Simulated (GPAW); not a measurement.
# Work function of Ga2O2 monolayer at several levels, part 2 of 2

Wanted: work functions and dipole of Ga2O2 monolayer, with the cost of each level. Where a layer proves gapped, the work function hangs on where the smearing puts the Fermi level, and the band edges take its place.

GPAW 26.7.0; GPAW, PAW setups; layer in a repeated cell with vacuum, relaxation of atoms and in-plane cell (the session's first sound run).

So far, upper work function (eV): step 3 (the slab's potential, PBE, GPAW) 6.29; step 4 (self-consistent run: xc = "RPBE") 6.12; step 5 (self-consistent run: xc = "vdW-DF2", GPAW, PAW setups, GPAW) 6.87; step 6 (OptPBE vdW: xc = "optPBE-vdW", GPAW, PAW setups, GPAW) 6.55; step 7 (self-consistent run: xc = "revPBE") 6.13.

## 8. Self-consistent run: xc = "LDA"

Level of this step: GPAW, PAW setups; slab in vacuum (GPAW).

The same geometry under LDA, to see how far the functional moves the levels against the vacuum.

run.py reads:

```python
import json
import numpy as np
from ase import Atoms
from gpaw import GPAW, PW

slab = Atoms(
    ['O', 'Ga', 'Ga', 'O'],
    positions=[
        [-0.00000, 1.78931, 7.00000],
        [-0.00000, 0.00000, 7.76774],
        [-0.00000, 0.00000, 10.28125],
        [-0.00000, 1.78931, 11.04898]],
    cell=[[3.09919, 0.0, 0.0], [-1.54959, 2.68398, 0.0], [0.0, 0.0, 18.049]],
    pbc=[True, True, False])

slab.calc = GPAW(mode=PW(500), xc='LDA', kpts={'size': (12, 12, 1), 'gamma': True},
                 occupations={'name': 'fermi-dirac', 'width': 0.05}, nbands='200%',
                 convergence={'density': 1e-05}, maxiter=200,
                 poissonsolver={'dipolelayer': 'xy'},
                 symmetry={'tolerance': 1e-3}, txt='slab.txt')
result = {}
energy = slab.get_potential_energy()
fermi = slab.calc.get_fermi_level()
v = slab.calc.get_electrostatic_potential().mean((0, 1)) - fermi
n = slab.calc.get_pseudo_density().mean((0, 1))
L = slab.cell[2, 2]
z = np.arange(len(v)) * L / len(v)
low, high = slab.positions[:, 2].min(), slab.positions[:, 2].max()
below, above = np.interp([low - 4.8, high + 4.8], z, v)
slopes = [np.interp(x, z, np.gradient(v, z)) for x in (low - 4.8, high + 4.8)]
eps = np.array([[slab.calc.get_eigenvalues(k, s) for k in range(len(slab.calc.get_ibz_k_points()))]
                for s in range(slab.calc.get_number_of_spins())]) - fermi
top, bottom = eps[eps < 0].max(), eps[eps > 0].min()
dipole = slab.get_dipole_moment()[2]
print(f'energy {energy:.4f} eV, Fermi level {fermi:.4f} eV, dipole {dipole:.5f} e A')
print(f'potential 4.8 A off the faces, from the Fermi level: lower {below:.4f} eV, upper {above:.4f} eV')
print(f'slope of the potential there: lower {slopes[0]:.5f}, upper {slopes[1]:.5f} eV/A')
print(f'nearest levels on the mesh: {top:.4f} and {bottom:.4f} eV')
print('magnetic moment', round(slab.get_magnetic_moment(), 3))
result.update(energy=energy, fermi=fermi, dipole=dipole, below=below, above=above, slopes=slopes, edges=[top, bottom],
              z=z.tolist(), v=v.tolist(), n=n.tolist(), positions=slab.positions.tolist(),
              forces=slab.get_forces(apply_constraint=False).tolist(), moments=slab.get_magnetic_moments().tolist())
json.dump(result, open('result.json', 'w'))
```

Run with:

```console
$ OMP_NUM_THREADS=1 OPENBLAS_NUM_THREADS=1 python run.py
```

What it wrote:

```text
energy -23.8912 eV, Fermi level -2.6547 eV, dipole -0.00043 e A
potential 4.8 A off the faces, from the Fermi level: lower 6.6795 eV, upper 6.6830 eV
slope of the potential there: lower -0.00037, upper 0.00037 eV/A
nearest levels on the mesh: -0.9031 and 0.7102 eV
magnetic moment 0.0
```

The job ended after 10 s (1 thread of Intel Xeon 6975P-C (Granite Rapids), shared host; peak memory 0.19 GiB).

Numbers from this step:

* dipole along the normal: -4.26e-4 e·Å
* levels nearest the Fermi level on the mesh: -0.9031, 0.7102 eV from the Fermi level
* upper work function: 6.683 eV
* lower work function: 6.679 eV
* upper ionisation energy: 7.586 eV

Electrostatic potential energy of an electron (without an applied field's), less the Fermi level, planar mean against z:

z (Å), electrostatic potential energy of an electron (without an applied field's), less the Fermi level, planar mean (eV) and a bar from the least value:
```
      0.0        6.7 ##############################
      0.5        6.7 ##############################
      1.0        6.7 ##############################
      1.5        6.7 ##############################
      2.0        6.7 ##############################
      2.5        6.7 ##############################
      3.0        6.7 ##############################
      3.5        6.7 ##############################
      4.0        6.7 ##############################
      4.5        6.7 ##############################
      5.0        6.7 ##############################
      5.5        6.5 ##############################
      6.0        5.9 #############################
      6.5        1.9 #######################
      7.0      -12.1 ##
      7.5      -13.0 #
      8.0      -11.6 ###
      8.5       -1.4 ##################
      9.0        2.2 #######################
      9.5       -0.7 ###################
     10.0      -10.6 ####
     10.5      -13.4 
     11.0      -12.8 #
     11.5        0.9 #####################
     12.0        5.8 #############################
     12.5        6.5 ##############################
     13.0        6.7 ##############################
     13.5        6.7 ##############################
     14.0        6.7 ##############################
     14.5        6.7 ##############################
     15.0        6.7 ##############################
     15.5        6.7 ##############################
     16.0        6.7 ##############################
     16.5        6.7 ##############################
     17.0        6.7 ##############################
     17.5        6.7 ##############################
```

The highest filled level lies 0.903 eV under the Fermi level, so the ionisation energy from the upper face is 6.683 + 0.903 = 7.586 eV, against 7.250 eV in the base run.

## 9. Real-space grid: mode = "fd"

A real-space grid is a second complete basis, so it checks the plane-wave result.

run.py, as its differences from that of step 8:

```diff
@@ -3,3 +3,3 @@
 from ase import Atoms
-from gpaw import GPAW, PW
+from gpaw import GPAW
 
@@ -15,3 +15,3 @@
 
-slab.calc = GPAW(mode=PW(500), xc='LDA', kpts={'size': (12, 12, 1), 'gamma': True},
+slab.calc = GPAW(mode='fd', h=0.18, xc='PBE', kpts={'size': (12, 12, 1), 'gamma': True},
                  occupations={'name': 'fermi-dirac', 'width': 0.05}, nbands='200%',
```

What it wrote:

```text
energy -22.1039 eV, Fermi level -6.2863 eV, dipole -0.00016 e A
potential 4.8 A off the faces, from the Fermi level: lower 6.2846 eV, upper 6.2881 eV
slope of the potential there: lower -0.00001, upper 0.00001 eV/A
nearest levels on the mesh: -0.9680 and 0.7771 eV
magnetic moment 0.0
```

Run time: 42 s. Hardware: 1 thread; peak memory 0.38 GiB.

Numbers from this step:

```yaml
dipole_along_the_normal: -1.63e-4 e·Å
levels_nearest_the_fermi_level_on_the_mesh: -0.9680, 0.7771 eV from the Fermi level
upper_work_function: 6.288 eV
lower_work_function: 6.285 eV
upper_ionisation_energy: 7.256 eV
```

The highest filled level lies 0.968 eV under the Fermi level, so the ionisation energy from the upper face is 6.288 + 0.968 = 7.256 eV, against 7.250 eV in the base run.

## 10. Atomic orbitals: mode = "lcao"

Atom-centred orbitals end a few angstrom from the surface, which tests how much the density's tail matters.

run.py, as its differences from that of step 9:

```diff
@@ -15,4 +15,4 @@
 
-slab.calc = GPAW(mode='fd', h=0.18, xc='PBE', kpts={'size': (12, 12, 1), 'gamma': True},
-                 occupations={'name': 'fermi-dirac', 'width': 0.05}, nbands='200%',
+slab.calc = GPAW(mode='lcao', basis='dzp', h=0.18, xc='PBE', kpts={'size': (12, 12, 1), 'gamma': True},
+                 occupations={'name': 'fermi-dirac', 'width': 0.05}, nbands='120%',
                  convergence={'density': 1e-05}, maxiter=200,
```

What it wrote:

```text
energy -19.9786 eV, Fermi level -6.4190 eV, dipole -0.00016 e A
potential 4.8 A off the faces, from the Fermi level: lower 6.4173 eV, upper 6.4208 eV
slope of the potential there: lower 0.00000, upper 0.00000 eV/A
nearest levels on the mesh: -0.9329 and 0.7443 eV
magnetic moment 0.0
```

It took 82 s on 1 thread; peak memory 0.24 GiB.

This step gave:

| Property | Result |
| --- | --- |
| levels nearest the Fermi level on the mesh | -0.9329, 0.7443 eV from the Fermi level |
| upper work function | 6.421 eV |
| lower work function | 6.417 eV |
| upper ionisation energy | 7.354 eV |

Electrostatic potential energy of an electron (without an applied field's), less the Fermi level, planar mean against z:

| z (Å) | electrostatic potential energy of an electron (without an applied field's), less the Fermi level, planar mean (eV) |
| --- | --- |
| 0 | 6.42 |
| 1 | 6.42 |
| 2 | 6.42 |
| 3 | 6.42 |
| 4 | 6.42 |
| 5 | 6.41 |
| 6 | 5.66 |
| 7 | -12.7 |
| 8 | -12.2 |
| 9 | 1.67 |
| 10 | -11.2 |
| 11 | -13.4 |
| 12 | 5.52 |
| 13 | 6.41 |
| 14 | 6.42 |
| 15 | 6.42 |
| 16 | 6.42 |
| 17 | 6.42 |

The highest filled level lies 0.933 eV under the Fermi level, so the ionisation energy from the upper face is 6.421 + 0.933 = 7.354 eV, against 7.250 eV in the base run.

## 11. The ladder

Times are for 1 thread of Intel Xeon 6975P-C (Granite Rapids), shared host. The runs compared:

| no. | run | upper ionisation energy (eV) | time | memory (GiB) |
| --- | --- | --- | --- | --- |
| 1 | pw | 7.250 | 11 s | 0.19 |
| 2 | RPBE | 7.114 | 11 s | 0.19 |
| 3 | vdW DF2 | 7.810 | 18 s | 0.32 |
| 4 | optPBE vdW | 7.533 | 17 s | 0.32 |
| 5 | revPBE | 7.119 | 11 s | 0.2 |
| 6 | LDA | 7.586 | 10 s | 0.19 |
| 7 | fd | 7.256 | 42 s | 0.38 |
| 8 | lcao | 7.354 | 82 s | 0.24 |

## 12. Side by side

Results and costs are gathered.

This step: comparison of work functions, dipole and cost (GPAW 26.7.0).

Ladder, by row:

| step | code | work function, upper (eV) | work function, lower (eV) | dipole (e Å) | wall time (s) | peak memory (GiB) | threads |
| --- | --- | --- | --- | --- | --- | --- | --- |
| pw | GPAW | 6.294 | 6.291 | -4.24e-4 | 10.65 | 0.19 | 1 |
| RPBE | GPAW | 6.121 | 6.118 | -4.23e-4 | 10.86 | 0.19 | 1 |
| vdW-DF2 | GPAW | 6.865 | 6.862 | -4.23e-4 | 17.68 | 0.32 | 1 |
| optPBE-vdW | GPAW | 6.549 | 6.545 | -4.23e-4 | 16.7 | 0.32 | 1 |
| revPBE | GPAW | 6.132 | 6.128 | -4.23e-4 | 11.15 | 0.2 | 1 |
| LDA | GPAW | 6.683 | 6.679 | -4.26e-4 | 10.13 | 0.19 | 1 |
| fd | GPAW | 6.288 | 6.285 | -1.63e-4 | 41.95 | 0.38 | 1 |
| lcao | GPAW | 6.421 | 6.417 | -1.63e-4 | 82.38 | 0.24 | 1 |

## 13. Results

```
work function, both faces (Fermi level placed in the gap by the smearing)        : 6.29 eV
ionisation energy from the upper face (highest filled level on the mesh)         : 7.25 eV
electron affinity from the upper face (lowest empty Kohn-Sham level on the mesh) : 5.53 eV
dipole along the normal                                                          : -4.2e-4 e Å, near the numerical noise
```

In words: With plane waves and PBE the ionisation energy from the upper face is 7.25 eV and the Kohn-Sham electron affinity 5.53 eV. The levels nearest the Fermi level on the mesh lie 1.72 eV apart, so the slab is gapped there: the smearing puts the Fermi level inside the gap, and from either face the ionisation energy is the work function plus 0.96 eV. Both are Kohn-Sham levels on the mesh, and semilocal gaps are too small, so the affinity tends to come out too large and the ionisation energy too small. Work functions of a gapped slab move with the place of the Fermi level in the gap; over the runs without a planted fault the highest filled level on the mesh lies 7.11 (RPBE) to 7.81 eV (vdW-DF2) under the upper vacuum level. The starting lattice was a guess from atomic radii; the relaxation moved it by 4 %. The small printed dipole stands for a step of 9.2 meV from the lower to the upper face, and the probes find 3.6 meV; values this small are near the numerical noise of both. The layer's cell and atoms come from the relaxation; spin-orbit coupling and temperature are left out.

[Logs are printed without paths, hosts, clocks, repeated set-up lines and the standing remarks that a program may print on its own settings, such as how far it seeks lower states.]

[Hosts, paths, dates, database ids (printed as entryN), source tags and the programs' standing remarks are cut or masked in the printed files.]
